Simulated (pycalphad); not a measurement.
CALPHAD calculation (pycalphad, COST 507 light-alloy database (1999)), 1 atm. The data set is of 1999 and partly superseded. Phase fractions are per mole of atoms.

Question: Give the equilibrium state of Mo-2.8Ti (at.%) at 2602 °C.

Answer: LIQUID, fraction 0.809, with 3.0 Ti at.%; BCC_A2, fraction 0.191, with 1.9 Ti at.%.

BCC_A2 is bcc.
